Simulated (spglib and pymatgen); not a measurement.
```cif
data_Cd2Ho2In2
_chemical_formula_sum 'Ho2 Cd2 In2'
_space_group_name_H-M_alt 'P-3m1'
_space_group_IT_number 164
_space_group_name_Hall '-P 3 2"'
_cell_length_a 4.80994
_cell_length_b 4.80994
_cell_length_c 7.42884
_cell_angle_alpha 90.000
_cell_angle_beta 90.000
_cell_angle_gamma 120.000
loop_
_atom_site_label
_atom_site_type_symbol
_atom_site_symmetry_multiplicity
_atom_site_Wyckoff_symbol
_atom_site_fract_x
_atom_site_fract_y
_atom_site_fract_z
_atom_site_occupancy
Ho1 Ho 2 c 0.00000 0.00000 0.26378 1
Cd1 Cd 2 d 0.33333 0.66667 0.47066 1
In1 In 2 d 0.33333 0.66667 0.05627 1
```

### Question
Decompose the zone-centre vibrations into irreducible representations and say which are IR or Raman active.

### Answer
Point group -3m, 6 atoms in the primitive cell, 18 modes. Γ = 3A1g + 3Eg + 3A2u + 3Eu. Acoustic: A2u + Eu. IR active: 2A2u + 2Eu. Raman active: 3A1g + 3Eg. Silent: none. (Labels as in phonopy's character tables, standard setting.)

Structure: Materials Project mp-1223868, relaxed with DFT. Analysis: spglib and pymatgen, 0.01 Å.
